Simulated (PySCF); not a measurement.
Gas-phase reaction: 2 SnH3Cl ⇌ SnH2Cl2 + SnH2 + 2 H

Energies from PySCF (xtb for GFN2), thermal terms from the rigid-rotor harmonic-oscillator model, ideal gas at 1 bar. † marks an energy on the PBE0/def2-TZVP geometry and frequencies; other levels use their own. CCSD(T) freezes the core. Open shells (unrestricted): H (multiplicity 2); the rest are closed-shell singlets. GFN2 has no spin-polarisation term. Sn: scalar-relativistic def2 core potential, no spin-orbit coupling. SnH3Cl, SnH2Cl2, SnH2: computed as isolated molecules; such fragments, hydroxides, amides, oligomers or adducts are transient or little studied in the gas. CCSD(T) isn't extrapolated to the basis-set limit.

GFN2-xTB gives ΔH°(298 K) = 486 kJ.

Problem. What do CCSD(T)/def2-TZVPP†, ωB97M-V/def2-TZVP†, PBE0/def2-QZVP† give?

Solution. CCSD(T)/def2-TZVPP†: 522 kJ; ωB97M-V/def2-TZVP†: 520 kJ; PBE0/def2-QZVP†: 507 kJ. For scale, ΔH°(298 K) is 486 kJ at this level, 520 kJ at ωB97M-V/def2-TZVP†, and runs from 416 to 567 kJ over the 18 levels computed († marks an energy on the PBE0/def2-TZVP geometry).
